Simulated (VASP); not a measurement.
# MnS: structure and properties in VASP, part 2 of 2

What structure does MnS take at this level, and what are its properties? The start is a computed cell from the Materials Project.

VASP 6.6.1, plane waves and PAW; the level of theory is named at each step.

Still holding for the runs below: The magnetic order is the lowest of the few collinear ones that converged above; longer or canted patterns were not tried.

So far, gap on the k-mesh (eV): step 3 (magnetic start: antiferromagnetic within the cell) 1.70; step 4 (magnetic start: antiferromagnetic, q = (0, 0, 1/2)) 0.809; step 8 (relaxing cell and atoms (r2SCAN)) 1.67; step 9 (single point with fields (r2SCAN)) 1.67.

**10. Bands along the symmetry lines (r2SCAN)**

Levels along the symmetry lines show where the bands peak and cross; KPOINTS_OPT computes them in the converged potential.

The input, INCAR:

```
SYSTEM = MnS
PREC = Accurate
ENCUT = 400
EDIFF = 1E-06
NELM = 100
ISMEAR = 0
SIGMA = 0.05
LREAL = .FALSE.
ALGO = Normal
METAGGA = R2SCAN
LASPH = .TRUE.
NBANDS = 35
ISPIN = 2
MAGMOM = 4.338 -4.338 0 0
LMAXMIX = 4
LORBIT = 11
LWAVE = .FALSE.
LCHARG = .FALSE.
KPAR = 8
```

The input, POSCAR:

```
MnS
1.0
   -3.6521368004      0.0000000000      0.0000000000
    1.8260684002     -3.1628432474      0.0000000000
    1.8260684002      1.0542810825      5.9296592904
Mn S
2 2
Direct
    0.0000000000      0.0000000000      0.0000000000
    0.0000000000      0.5000000000      0.5000000000
    0.4999991000      0.7499995500      0.2499986500
    0.5000009000      0.2500004500      0.7500013500
```

The input, KPOINTS:

```
Automatic mesh
0
Gamma
8 8 8
0 0 0
```

The input, KPOINTS_OPT:

```
Line mode
16
Line-mode
Reciprocal
  0.00000000   0.00000000   0.00000000 GAMMA
  0.00000000  -0.50000000   0.00000000 L

  0.00000000  -0.50000000   0.00000000 L
 -0.37548280  -0.31225860   0.18774140 B1

 -0.31225860  -0.31225860  -0.18774140 B
  0.00000000   0.00000000  -0.50000000 Z

  0.00000000   0.00000000  -0.50000000 Z
  0.00000000   0.00000000   0.00000000 GAMMA

  0.00000000   0.00000000   0.00000000 GAMMA
 -0.34387070  -0.34387070   0.34387070 X

 -0.34387070  -0.31225860   0.00000000 Q
 -0.50000000   0.00000000   0.00000000 F

 -0.50000000   0.00000000   0.00000000 F
 -0.46838790   0.00000000  -0.18774140 P1

 -0.46838790   0.00000000  -0.18774140 P1
  0.00000000   0.00000000  -0.50000000 Z

  0.00000000  -0.50000000   0.00000000 L
  0.00000000  -0.46838790  -0.34387070 P
```

Potentials, in the order of the species: Mn_pv and S (PBE family, release 64).

Started as:

```bash
> mpirun -np 8 vasp_std
```

Elapsed: 3.6 min, on 8 MPI ranks of AMD EPYC 7R43, shared host; peak memory 3 GiB; 29 min of CPU time.

The cell is typed on its shortest vectors, so the axes of tensors and the coordinates of k-points follow the printed cell and not the standard setting.

Numbers from this step:

```
bands                             : 35
Fermi energy                      : 6.617 eV
pressure                          : -0.004832 GPa
least gap on mesh and path        : 1.673 eV
least direct gap on mesh and path : 2.119 eV
```

Both spin channels agree. Electronic bands along the path, in eV, zero at the valence-band top; v1 is the highest filled band, c1 the lowest empty one:

```tsv
point	v4	v3	v2	v1	c1	c2	c3	c4
Γ	-1.27	-1.21	-1.14	-1.14	2.33	2.33	2.43	3.71
0.53 of the way	-2.14	-2.00	-0.83	-0.72	2.00	2.68	2.85	3.11
L	-2.67	-2.36	-0.86	-0.70	1.73	2.89	3.11	3.27
0.53 of the way	-2.49	-2.22	-1.32	-0.85	2.39	2.45	2.95	3.01
B1	-2.41	-2.38	-1.11	-0.81	2.42	2.56	2.97	3.01
jump to B	-2.41	-2.38	-1.11	-0.81	2.42	2.56	2.97	3.01
0.47 of the way	-2.35	-1.91	-1.27	-0.73	2.26	2.34	3.06	3.23
Z	-2.34	-2.31	0.00	0.00	2.20	2.23	2.23	3.27
0.47 of the way	-2.03	-2.00	-0.34	-0.34	2.28	2.28	2.30	3.45
Γ	-1.27	-1.21	-1.14	-1.14	2.33	2.33	2.43	3.71
0.47 of the way	-2.36	-1.69	-1.39	-0.33	2.24	2.53	2.61	2.98
X	-2.44	-2.32	-1.15	-0.83	2.39	2.64	2.89	3.01
jump to Q	-2.44	-2.32	-1.15	-0.83	2.38	2.64	2.89	3.01
0.47 of the way	-2.49	-2.48	-0.93	-0.64	1.94	2.87	2.97	3.28
F	-2.67	-2.47	-0.91	-0.45	1.67	2.58	3.04	3.15
0.47 of the way	-2.66	-2.44	-0.90	-0.48	1.68	2.64	3.04	3.14
P1	-2.64	-2.37	-0.90	-0.61	1.71	2.88	3.04	3.12
0.47 of the way	-2.08	-2.00	-1.10	-0.85	1.98	2.64	2.79	3.05
Z	-2.34	-2.31	0.00	0.00	2.20	2.23	2.23	3.27
jump to L	-2.67	-2.36	-0.86	-0.70	1.73	2.89	3.11	3.27
0.47 of the way	-2.66	-2.35	-0.80	-0.77	1.73	2.97	3.11	3.37
P	-2.64	-2.37	-0.90	-0.61	1.71	2.88	3.04	3.12
```

Of the projections kept (Mn, S), the largest for each band there, as a share of the weight inside these atoms' spheres; weight between the spheres isn't counted:

```tsv
point	v4	v3	v2	v1	c1	c2	c3	c4
Γ	S 0.95	S 0.96	Mn 0.71	Mn 0.71	Mn 1.00	Mn 1.00	Mn 0.98	Mn 0.82
L	Mn 1.00	Mn 0.94	Mn 0.77	Mn 0.61	Mn 0.95	Mn 0.99	Mn 0.99	Mn 0.96
B1	Mn 0.90	Mn 0.90	Mn 0.76	Mn 0.69	Mn 1.00	Mn 0.98	Mn 0.97	Mn 0.95
B	Mn 0.90	Mn 0.90	Mn 0.76	Mn 0.69	Mn 1.00	Mn 0.98	Mn 0.97	Mn 0.95
Z	S 0.73	Mn 0.83	S 0.56	S 0.56	Mn 0.93	Mn 1.00	Mn 1.00	Mn 0.85
Γ	S 0.95	S 0.96	Mn 0.71	Mn 0.71	Mn 1.00	Mn 1.00	Mn 0.98	Mn 0.82
```

The path finds the gap of the mesh within 0.02 eV, so the mesh comes close to both band edges.

**11. Density of states (r2SCAN)**

A density of states needs more k-points than a total energy, and tetrahedra (ISMEAR = -5) or a smearing that fits the mesh; LORBIT projects the states on the PAW spheres. The mesh is finer than in the run before.

INCAR, as its differences from that of step 10:

```diff
@@ -5,3 +5,3 @@
 NELM = 100
-ISMEAR = 0
+ISMEAR = -5
 SIGMA = 0.05
@@ -19 +19,2 @@
 KPAR = 8
+NEDOS = 2001
```

POSCAR is that of step 10.

The input, KPOINTS:

```
Automatic mesh
0
Gamma
11 11 11
0 0 0
```

Started as:

```bash
> mpirun -np 8 vasp_std
```

It took 3.9 min on 8 MPI ranks; peak memory 3.4 GiB.

This step gave:

* irreducible k-points: 146
* Fermi energy: 6.278 eV
* pressure: -0.009062 GPa
* valence top at k: 0, 0, 0.4545
* conduction bottom at k: 0.4545, 0, 0.09091
* least direct gap at k: 0.4545, 0, 0
* gap on the k-mesh: 1.703 eV
* least direct gap on the k-mesh: 2.132 eV

The density of states has structure finer than the step of the table below, so its rows give means over 1 eV, whole bins alone (the curve runs from -12.0 to 6.41 eV). Peaks (eV: height): total -4.2: 10.4, -2.8: 9.86, -2.5: 7.49, 3.1: 10.3; Mn d -4.2: 4.86, -2.8: 7.02, -2.5: 5.77, 3.1: 8.34; S p -5.4: 1.91, -4.2: 2.41, -2.2: 1.11, -0.7: 1.47; Mn s -5.4: 0.266, 2.8: 0.25, 3.2: 0.336, 5.8: 0.294; Mn p -5.4: 0.214, -4.2: 0.114, 3.6: 0.103, 5.7: 0.256.

States under -12.0 eV and over 6.4 eV are left out; both spin channels agree and are summed. The density of states by energy, zero at the valence-band top; means over each step; values in states/eV/cell:

```tsv
energy (eV)	total	Mn d	S p	Mn s	Mn p	S s
-7	7.4e-5	0	2.3e-5	5.7e-6	0	0
-6	1.57	0.170	0.447	0.137	0.0184	0.0129
-5	2.95	0.524	0.855	0.101	0.0854	0.0279
-4	5.09	2.09	1.25	0.0373	0.0793	0.0164
-3	4.78	2.95	0.731	0.0325	0.0563	0.0105
-2	3.57	2.11	0.684	0.0358	0.0482	0.0120
-1	3.54	1.77	0.837	0.0355	0.0488	0.0488
0	0.498	0.216	0.153	0.00185	0.00575	0.00604
1	0	0	0	0	0	0
2	2.59	1.83	0.0515	0.0684	0.00676	0.0113
3	6.11	4.62	0.217	0.180	0.0579	0.0524
4	1.80	1.14	0.134	0.0970	0.0448	0.0436
5	1.40	0.200	0.107	0.198	0.111	0.0853
```

The gap on this mesh is 1.70 eV. In the top eV of the valence band the largest shares in the PAW spheres are Mn d 48 % and S p 26 %; in the lowest eV of the conduction band, Mn d 71 %. The rest lies in smaller channels or between the spheres.

**12. Field gradients at the nuclei (r2SCAN)**

Field gradients probe how far the charge around each nucleus departs from cubic symmetry; LASPH keeps the non-spherical terms inside the spheres.

The input, INCAR:

```
SYSTEM = MnS
PREC = Accurate
ENCUT = 400
EDIFF = 1E-07
NELM = 100
ISMEAR = 0
SIGMA = 0.05
LREAL = .FALSE.
ALGO = Normal
METAGGA = R2SCAN
LASPH = .TRUE.
NBANDS = 27
ISPIN = 2
MAGMOM = 4.338 -4.338 0 0
LMAXMIX = 4
LORBIT = 11
LWAVE = .FALSE.
LCHARG = .FALSE.
KPAR = 8
LEFG = .TRUE.
```

POSCAR is that of step 11.

The input, KPOINTS:

```
Automatic mesh
0
Gamma
8 8 8
0 0 0
```

Started as:

```bash
> mpirun -np 8 vasp_std
```

It took 1.7 min on 8 MPI ranks; peak memory 1.9 GiB.

Numbers from this step:

- SCF cycles: 22
- bands: 27
- irreducible k-points: 65
- Fermi energy: 6.615 eV
- pressure: -0.003014 GPa
- valence top at k: 0, 0, 0.5
- conduction bottom at k: 0.5, 0, 0
- least direct gap at k: 0.5, 0, 0
- gap on the k-mesh: 1.673 eV
- least direct gap on the k-mesh: 2.119 eV

Electric field gradients, by row:

```tsv
atom	Vxx (V/Å²)	Vyy (V/Å²)	Vzz (V/Å²)	asymmetry
Mn1	0.396	0.376	-0.772	0.025
Mn2	0.395	0.376	-0.772	0.025
S3	2.257	2.255	-4.512	0
S4	2.257	2.255	-4.512	0
```

The largest gradient, -4.51 V/Å², sits on S3 and like sites; times the quadrupole moment of a nucleus that has one, it gives the coupling that NMR and NQR see.

**13. Volume scan with r2SCAN**

An equation of state needs energies on both sides of the minimum, all on one mesh and cutoff.

INCAR, as its differences from that of step 12:

```diff
@@ -3,3 +3,3 @@
 ENCUT = 400
-EDIFF = 1E-07
+EDIFF = 1E-06
 NELM = 100
@@ -19,2 +19,2 @@
 KPAR = 8
-LEFG = .TRUE.
+ISIF = 2
```

The input, POSCAR:

```
MnS
1.0
   -3.5775824768      0.0000000000      0.0000000000
    1.7887912384     -3.0982773092      0.0000000000
    1.7887912384      1.0327591031      5.8086118703
Mn S
2 2
Direct
    0.0000000000      0.0000000000      0.0000000000
    0.0000000000      0.5000000000      0.5000000000
    0.4999991000      0.7499995500      0.2499986500
    0.5000009000      0.2500004500      0.7500013500
```

KPOINTS is that of step 12.

Started as:

```bash
> mpirun -np 8 vasp_std
```

Run time: 86 s. Hardware: 8 MPI ranks; peak memory 1.9 GiB; 11 min of CPU time.

The scan keeps the cell's shape and the fractional positions fixed.

Numbers from this step:

```
SCF cycles                     : 19
free energy (TOTEN)            : -49.91 eV
Fermi energy                   : 7.433 eV
pressure                       : 6.015 GPa
gap on the k-mesh              : 1.439 eV
least direct gap on the k-mesh : 1.892 eV
```

Spin moment in the PAW sphere by atom:

```tsv
atom	spin moment in the PAW sphere (μB)
Mn1	4.28
Mn2	-4.28
S3	0.00
S4	0.00
```

The pressure here is 6.01 GPa.

**14. Volume scan with r2SCAN (run 2)**

INCAR is that of step 13.

The input, POSCAR:

```
MnS
1.0
   -3.6027775497      0.0000000000      0.0000000000
    1.8013887749     -3.1200968824      0.0000000000
    1.8013887749      1.0400322942      5.8495189355
Mn S
2 2
Direct
    0.0000000000      0.0000000000      0.0000000000
    0.0000000000      0.5000000000      0.5000000000
    0.4999991000      0.7499995500      0.2499986500
    0.5000009000      0.2500004500      0.7500013500
```

KPOINTS is that of step 13.

Started as:

```bash
> mpirun -np 8 vasp_std
```

Wall time 88 s (8 MPI ranks); peak memory 1.9 GiB; 12 min of CPU time.

Numbers from this step:

```yaml
free_energy_toten: -49.95 eV
fermi_energy: 7.068 eV
pressure: 3.786 GPa
gap_on_the_k_mesh: 1.521 eV
least_direct_gap_on_the_k_mesh: 1.971 eV
```

The pressure falls from 6.01 to 3.79 GPa.

The run ends at a pressure of 3.79 GPa.

**15. Volume scan with r2SCAN (run 3)**

INCAR is that of step 14.

The input, POSCAR:

```
MnS
1.0
   -3.6276250766      0.0000000000      0.0000000000
    1.8138125383     -3.1416154719      0.0000000000
    1.8138125383      1.0472051573      5.8898617202
Mn S
2 2
Direct
    0.0000000000      0.0000000000      0.0000000000
    0.0000000000      0.5000000000      0.5000000000
    0.4999991000      0.7499995500      0.2499986500
    0.5000009000      0.2500004500      0.7500013500
```

KPOINTS is that of step 14.

Started as:

```bash
> mpirun -np 8 vasp_std
```

Wall time 75 s (8 MPI ranks); peak memory 1.9 GiB; 9.9 min of CPU time.

Spin moment in the PAW sphere by atom:

```tsv
atom	spin moment in the PAW sphere (μB)
Mn1	4.32
Mn2	-4.32
S3	0.00
S4	0.00
```

The pressure falls from 3.79 to 1.79 GPa.

The run ends at a pressure of 1.79 GPa.

**16. Volume scan with r2SCAN (run 4)**

INCAR is that of step 15.

The input, POSCAR:

```
MnS
1.0
   -3.6521368004      0.0000000000      0.0000000000
    1.8260684002     -3.1628432474      0.0000000000
    1.8260684002      1.0542810825      5.9296592904
Mn S
2 2
Direct
    0.0000000000      0.0000000000      0.0000000000
    0.0000000000      0.5000000000      0.5000000000
    0.4999991000      0.7499995500      0.2499986500
    0.5000009000      0.2500004500      0.7500013500
```

KPOINTS is that of step 15.

Started as:

```bash
> mpirun -np 8 vasp_std
```

Wall time 75 s (8 MPI ranks); peak memory 1.9 GiB.

The pressure falls from 1.79 to -0.02 GPa.

The run ends at a pressure of -0.02 GPa.

**17. Volume scan with r2SCAN (run 5)**

INCAR is that of step 16.

The input, POSCAR:

```
MnS
1.0
   -3.6763238417      0.0000000000      0.0000000000
    1.8381619209     -3.1837898396      0.0000000000
    1.8381619209      1.0612632799      5.9689297017
Mn S
2 2
Direct
    0.0000000000      0.0000000000      0.0000000000
    0.0000000000      0.5000000000      0.5000000000
    0.4999991000      0.7499995500      0.2499986500
    0.5000009000      0.2500004500      0.7500013500
```

KPOINTS is that of step 16.

Started as:

```bash
> mpirun -np 8 vasp_std
```

Run time: 75 s. Hardware: 8 MPI ranks; peak memory 1.9 GiB.

Spin moment in the PAW sphere by atom:

```tsv
atom	spin moment in the PAW sphere (μB)
Mn1	4.36
Mn2	-4.36
S3	0.00
S4	0.00
```

The pressure falls from -0.02 to -1.67 GPa.

The run ends at a pressure of -1.67 GPa.

**18. Volume scan with r2SCAN (run 6)**

INCAR is that of step 17.

The input, POSCAR:

```
MnS
1.0
   -3.7001967434      0.0000000000      0.0000000000
    1.8500983717     -3.2044643789      0.0000000000
    1.8500983717      1.0681547930      6.0076900715
Mn S
2 2
Direct
    0.0000000000      0.0000000000      0.0000000000
    0.0000000000      0.5000000000      0.5000000000
    0.4999991000      0.7499995500      0.2499986500
    0.5000009000      0.2500004500      0.7500013500
```

KPOINTS is that of step 17.

Started as:

```bash
> mpirun -np 8 vasp_std
```

Wall time 89 s (8 MPI ranks); peak memory 2 GiB; 12 min of CPU time.

The pressure falls from -1.67 to -3.13 GPa.

The run ends at a pressure of -3.13 GPa.

**19. Volume scan with r2SCAN (run 7)**

A prediction first. A least-squares parabola for the 6 pressures of evenly scaled cells so far, P = -0.03 -86.3 t +183 t² GPa with t = ln(V/V₁) and V₁ the volume at scale 1, gives -4.44 GPa at t = +0.0583.

INCAR is that of step 18.

The input, POSCAR:

```
MnS
1.0
   -3.7237655109      0.0000000000      0.0000000000
    1.8618827555     -3.2248755304      0.0000000000
    1.8618827555      1.0749585102      6.0459566451
Mn S
2 2
Direct
    0.0000000000      0.0000000000      0.0000000000
    0.0000000000      0.5000000000      0.5000000000
    0.4999991000      0.7499995500      0.2499986500
    0.5000009000      0.2500004500      0.7500013500
```

KPOINTS is that of step 18.

Started as:

```bash
> mpirun -np 8 vasp_std
```

Elapsed: 93 s, on 8 MPI ranks; peak memory 2 GiB; 12 min of CPU time.

Spin moment in the PAW sphere by atom:

```tsv
atom	spin moment in the PAW sphere (μB)
Mn1	4.39
Mn2	-4.39
S3	0.00
S4	0.00
```

The pressure falls from -3.13 to -4.48 GPa. The parabola predicted -4.44 GPa, +0.04 GPa off.

**20. Comparing the runs**

Times are for 8 MPI ranks of AMD EPYC 7R43, shared host. Results by setting:

```tsv
no.	volume scale	energy above the lowest point (meV/atom)	pressure (GPa)	gap on the k-mesh (eV)	time	memory (GiB)
1	0.94	21.26	6.015	1.439	86 s	1.9
2	0.96	9.92	3.786	1.521	88 s	1.9
3	0.98	2.76	1.790	1.599	75 s	1.9
4	1	0	-0.02429	1.673	75 s	1.9
5	1.02	0.97	-1.670	1.745	75 s	1.9
6	1.04	5.19	-3.135	1.813	89 s	2.0
7	1.06	12.48	-4.480	1.879	93 s	2.0
```

**21. Fit for r2SCAN**

This step: Birch-Murnaghan fit, r2SCAN; plane waves and PAW (VASP 6.6.1).

No new run; the numbers come from the runs before.

Numbers from this step:

| Item | Value |
| --- | --- |
| pressure derivative of the bulk modulus | 3.996 |
| r.m.s. error of the fit | 6.31e-5 eV/atom |
| minimum inside the sampled range | yes |
| bulk modulus | 85.30 GPa |
| equilibrium volume of the fit | 17.21 Å³/atom |

Table of energy above the fitted minimum by volume:

```tsv
volume (Å³/atom)	energy above the fitted minimum (eV/atom)
16.096	0.0213
16.439	0.0100
16.781	0.00285
17.124	8.4e-5
17.466	0.00105
17.808	0.00527
18.151	0.0126
```

The fit over cells of fixed shape and fractional positions puts the volume +0.50 % from the relaxed one. At a finite cutoff and mesh the minimum of the energy and the zero of the stress don't quite coincide, and the relaxation stops at a threshold.

**22. Ionic relaxation at fixed cell (r2SCAN) with a changed input**

This step: r2SCAN, spin-polarised from an antiferromagnetic start; plane waves and PAW (Mn_pv, S) (VASP 6.6.1).

This run is made with a changed input; what comes of it follows.

INCAR, as its differences from that of step 19:

```diff
@@ -4,3 +4,3 @@
 EDIFF = 1E-06
-NELM = 100
+NELM = 85
 ISMEAR = 0
@@ -19,2 +19,5 @@
 KPAR = 8
+IBRION = 2
+NSW = 1
 ISIF = 2
+EDIFFG = -0.01
```

The input, POSCAR:

```
MnS
1.0
   -3.6521368004      0.0000000000      0.0000000000
    1.8260684002     -3.1628432474      0.0000000000
    1.8260684002      1.0542810825      5.9296592904
Mn S
2 2
Direct
    0.0000000000      0.0000000000      0.0000000000
    0.0000000000      0.5000000000      0.5000000000
    0.4999991000      0.7499995500      0.2499986500
    0.5000009000      0.2500004500      0.7500013500
```

KPOINTS is that of step 19.

Started as:

```bash
> mpirun -np 8 vasp_std
```

Wall time 84 s (8 MPI ranks); peak memory 1.9 GiB; 11 min of CPU time.

The run converged. In energy (within 2 meV an atom) it ends like the sound relaxation.

Energy and pressure equal those of the sound run on this cell, within 0.05 meV an atom and 0.01 GPa.

Settings moved from the usual: NELM = 85 and NSW = 1.

**23. Outcome**

| Item | Value |
| --- | --- |
| relaxed volume | 17.12 Å³/atom |
| relaxed conventional cell a, b, c | 3.652, 3.652, 8.894 Å; angles 90.0, 90.0, 120.0° |
| space group after relaxing, within 0.02 Å | R-3m (No. 166) |
| moment of the cell (11×11×11 mesh) | 0 μB |
| largest site moment (11×11×11 mesh) | 4.34 μB on Mn1 |
| band gap | 1.67 eV, indirect (least direct gap of that run 2.12 eV) |
| gap among the points of the DOS mesh alone, an upper bound | 1.70 eV |
| largest field gradient Vzz | -4.51 V/Å² on S3 |
| bulk modulus from the fit | 85.3 GPa |
| volume from the fit | 17.2 Å³/atom |

In words: With r2SCAN, MnS relaxes to 17.12 Å³/atom in space group R-3m, has an indirect gap of 1.67 eV, keeps moments of up to 4.34 μB (11×11×11 mesh) and has a bulk modulus of 85.3 GPa. Bands along the symmetry lines (r2SCAN): On this path the gap is indirect, 1.67 eV, with the valence top at Z and the conduction bottom at F. The least direct gap is 2.12 eV. Semilocal functionals usually underestimate gaps. Only a few collinear orders were tried, on the cell as listed. No search among competing phases was made, and a listed structure need not be the one stable at ambient conditions. All values are for a static lattice at zero temperature.

[Lines on the potential files, build, host, timing and source positions are cut from VASP's logs without a mark.]

[Logs are printed without paths, hosts, clocks, repeated set-up lines and the standing remarks that a program may print on its own settings, such as how far it seeks lower states.]

[Hosts, paths, dates, database ids (printed as entryN), source tags and the programs' standing remarks are cut or masked in the printed files.]

[A measured line is paired with the nearest computed mode of its activity, which favours agreement.]

[In band tables of VASP the shares of atoms and orbitals are scaled to a sum of 1 inside the atoms' spheres.]
